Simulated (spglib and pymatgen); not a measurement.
```cif
data_Cu4Se8Si2Zn2
_chemical_formula_sum 'Zn2 Si2 Cu4 Se8'
_space_group_name_H-M_alt 'I-4'
_space_group_IT_number 82
_space_group_name_Hall 'I -4'
_cell_length_a 5.61931
_cell_length_b 5.61931
_cell_length_c 11.11001
_cell_angle_alpha 90.000
_cell_angle_beta 90.000
_cell_angle_gamma 90.000
loop_
_atom_site_label
_atom_site_type_symbol
_atom_site_symmetry_multiplicity
_atom_site_Wyckoff_symbol
_atom_site_fract_x
_atom_site_fract_y
_atom_site_fract_z
_atom_site_occupancy
Zn1 Zn 2 c 0.00000 0.50000 0.25000 1
Si1 Si 2 b 0.00000 0.00000 0.50000 1
Cu1 Cu 2 a 0.00000 0.00000 0.00000 1
Cu2 Cu 2 d 0.50000 0.00000 0.25000 1
Se1 Se 8 g 0.24554 0.23633 0.37919 1
```

**Question.** Which tensor components does the point group allow?

**Answer.** 
| Property | Result |
|---|---|
| Point group | -4 |
| Centre of inversion | no |
| Chiral (Sohncke) group | no |
| Spontaneous polarisation | forbidden |
| Dielectric tensor | 2 independent; non-zero ε11, ε22, ε33 |
| Piezoelectric tensor | 4 independent; non-zero d14, d15, d24, d25, d31, d32, d36 |
| Elastic tensor | 7 independent; non-zero C11, C12, C13, C16, C22, C23, C26, C33, C44, C55, C66 |

(Cartesian frame: a along x, b in the xy plane; Voigt indices.)

Structure: Materials Project mp-1232332, relaxed with DFT. (spglib and pymatgen; tolerance 0.01 Å.)
